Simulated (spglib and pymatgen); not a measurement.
Film: DyZn2, Imma (No. 74), a = 4.4390 Å, b = 7.0519 Å, c = 7.4869 Å, α = β = γ = 90.00°.

Substrate: Pt, Fm-3m (No. 225), a = b = c = 3.9432 Å, α = β = γ = 90.00°; face (110).

Problem. Find a small coincidence cell for low-index faces of DyZn2 on Pt (110), and its misfit.

Solution. One answer among several that fit: lattice matching after Zur and McGill, cells up to 250 Å², about 3 % in length and 1 % in angle, strain as put on the film; geometry alone, chemistry at the interface ignored.

```csv
film face,film meshes,substrate meshes,area (Å²),side 1 (Å),side 2 (Å),angle (°),strain 1 (%),strain 2 (%)
(100),none,–,–,–,–,–,–,–
(010),none,–,–,–,–,–,–,–
(001),6,18,197.9,13.66,14.49,90.0,+2.6,+2.7
(110),5,14,153.9,5.58,27.74,84.2,-0.4,-0.8
```

Pt: Structure: Materials Project mp-126, relaxed with DFT.

The structure is the DFT-relaxed one (GGA, GGA+U or r2SCAN) of Materials Project entry mp-570093. Worked out with spglib and pymatgen to 0.01 Å.
